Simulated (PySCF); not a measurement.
Gas-phase reaction: BF3.NH3 + 4 H ⇌ H2BNH2 + 3 HF

Method: PySCF energies plus ideal-gas RRHO corrections (1 bar). † marks an energy on the PBE0/def2-TZVP geometry and frequencies; other levels use their own. 6-31G* has spherical d functions here. Open shells (unrestricted): H (multiplicity 2); the rest are closed-shell singlets. B3LYP is the form with VWN-RPA correlation. Adducts (BF3.NH3) have no counterpoise correction, and HF, PBE, BLYP, B3LYP and PBE0 lack dispersion. BF3.NH3, H2BNH2: computed as isolated molecules; such fragments, hydroxides, amides, oligomers or adducts are transient or little studied in the gas. The harmonic model lacks anharmonicity and excited electronic states, which grow with temperature; levels with a mode under 35 cm⁻¹ are left out. Internal rotation in BF3.NH3 is treated as a harmonic vibration of one conformer, which makes the entropy rough.

ΔH° and ΔS° at 298 K: B3LYP/6-31G* -365 kJ, -11 J/K; PBE/def2-SVP -358 kJ, -15 J/K; PBE0/def2-QZVP† -478 kJ, -11 J/K; PBE0/def2-TZVP -453 kJ, -11 J/K; ωB97X-V/def2-TZVP† -466 kJ, -11 J/K.

Problem. With the heat capacities included, give log10 K (1 bar) at 500, 600, 1000, 1800, 2000 K from B3LYP/6-31G*, PBE/def2-SVP, PBE0/def2-QZVP†, PBE0/def2-TZVP, ωB97X-V/def2-TZVP†.

Solution. 
```
T (K)  B3LYP/6-31G*  PBE/def2-SVP  PBE0/def2-QZVP†  PBE0/def2-TZVP  ωB97X-V/def2-TZVP†
-----  ------------  ------------  ---------------  --------------  ------------------
500            37.4          36.3             49.1            46.6                47.9
600            30.8          29.9             40.6            38.5                39.6
1000           17.4          16.8             23.3            22.0                22.7
1800            8.0           7.5             11.2            10.5                10.9
2000            6.7           6.3              9.7             9.0                 9.4
```
